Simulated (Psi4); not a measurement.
p-xylylene (C8H8), singlet, geometry from GFN2-xTB; HF/STO-3G (Psi4 1.11).

The Psi4 input:
```
memory 2 GB

molecule {
0 1
C    -2.78045275    0.04305073   -0.02230779
C    -1.43446936    0.02221040   -0.01150886
C    -0.69142123   -1.12919981    0.45459980
C     0.64875149   -1.14995017    0.46535211
C     1.43446936   -0.02221040    0.01150886
C     2.78045275   -0.04305073    0.02230779
C     0.69142123    1.12919981   -0.45459980
C    -0.64875149    1.14995017   -0.46535211
H    -3.36033028   -0.79828724    0.31628819
H    -3.32850064    0.90185278   -0.36995321
H    -1.26177444   -1.98121579    0.79752308
H     1.18688088   -2.01912919    0.81716883
H     3.36033028    0.79828724   -0.31628819
H     3.32850064   -0.90185278    0.36995321
H     1.26177444    1.98121579   -0.79752308
H    -1.18688088    2.01912919   -0.81716883
}

set {
  basis sto-3g
  scf_type direct
}

energy('scf')
print_variables()
```

Question: Write the output that Psi4 gives for this input, abridged.

Answer: 
```
   => Loading Basis Set <=

    Name: STO-3G
    Role: ORBITAL
    Keyword: BASIS

         ---------------------------------------------------------
                                   SCF
               by Justin Turney, Rob Parrish, Andy Simmonett
                          and Daniel G. A. Smith
                              RHF Reference
         ---------------------------------------------------------

  ==> Geometry <==

    Molecular point group: ci
    Full point group: Ci

    Geometry (in Angstrom), charge = 0, multiplicity = 1:

       Center              X                  Y                   Z               Mass
    ------------   -----------------  -----------------  -----------------  -----------------
         C           -2.780452750000     0.043050730000    -0.022307790000    12.000000000000
         C           -1.434469360000     0.022210400000    -0.011508860000    12.000000000000
         C           -0.691421230000    -1.129199810000     0.454599800000    12.000000000000
         C            0.648751490000    -1.149950170000     0.465352110000    12.000000000000
         C            1.434469360000    -0.022210400000     0.011508860000    12.000000000000
         C            2.780452750000    -0.043050730000     0.022307790000    12.000000000000
         C            0.691421230000     1.129199810000    -0.454599800000    12.000000000000
         C           -0.648751490000     1.149950170000    -0.465352110000    12.000000000000
         H           -3.360330280000    -0.798287240000     0.316288190000     1.007825032230
         H           -3.328500640000     0.901852780000    -0.369953210000     1.007825032230
         H           -1.261774440000    -1.981215790000     0.797523080000     1.007825032230
         H            1.186880880000    -2.019129190000     0.817168830000     1.007825032230
         H            3.360330280000     0.798287240000    -0.316288190000     1.007825032230
         H            3.328500640000    -0.901852780000     0.369953210000     1.007825032230
         H            1.261774440000     1.981215790000    -0.797523080000     1.007825032230
         H           -1.186880880000     2.019129190000    -0.817168830000     1.007825032230

  Running in ci symmetry.

  Rotational constants: A =      0.17808  B =      0.05478  C =      0.04190 [cm^-1]
  Rotational constants: A =   5338.78081  B =   1642.40569  C =   1256.01056 [MHz]
  Nuclear repulsion =  323.574489093218403

  Charge       = 0
[...]
   @DF-RHF iter   5:  -303.78200610671161   -3.37165e-05   1.82003e-05 DIIS
   @DF-RHF iter   6:  -303.78200690097822   -7.94267e-07   2.57923e-06 DIIS
   @DF-RHF iter   7:  -303.78200690929992   -8.32171e-09   7.29945e-07 DIIS

  DF guess converged.

  ==> DirectJK: Integral-Direct J/K Matrices <==

    J tasked:                  Yes
    K tasked:                  Yes
    wK tasked:                  No
    Integrals threads:           1
    Screening Type:           CSAM
    Screening Cutoff:        1E-12
    Incremental Fock:           No

   @RHF iter   8:  -303.78108756718729   -3.03781e+02   4.02376e-06 DIIS
   @RHF iter   9:  -303.78108757395546   -6.76818e-09   5.91674e-07 DIIS
  Energy and wave function converged.

  ==> Post-Iterations <==

    Orbital Energies [Eh]
    ---------------------

    Doubly Occupied:

[...]
      14Au    -0.200568

    Virtual:

[...]
    Final Occupation by Irrep:
             Ag    Au
    DOCC [    14,   14 ]
    NA   [    14,   14 ]
    NB   [    14,   14 ]

  @RHF Final Energy:  -303.78108757395546

   => Energetics <=

    Nuclear Repulsion Energy =            323.5744890932184035
    One-Electron Energy =               -1053.4389110117128894
    Two-Electron Energy =                 426.0833343445390256
    Total Energy =                       -303.7810875739554604

Computation Completed

Properties will be evaluated at   0.000000,   0.000000,   0.000000 [a0]

Properties computed using the SCF density matrix

 Multipole Moments:

 ------------------------------------------------------------------------------------
     Multipole            Electronic (a.u.)      Nuclear  (a.u.)        Total (a.u.)
 ------------------------------------------------------------------------------------

 L = 1.  Multiply by 2.5417464519 to convert [e a0] to [Debye]
 Dipole X            :          0.0000000            0.0000000            0.0000000
 Dipole Y            :          0.0000000            0.0000000            0.0000000
 Dipole Z            :          0.0000000           -0.0000000           -0.0000000
 Magnitude           :                                                    0.0000000

 ------------------------------------------------------------------------------------

  Variable Map:
  ----------------------------------------------------------------------------
[...]
  Array Variable Map:
  ----------------------------------------------------------------------------
[...]
[...]
```
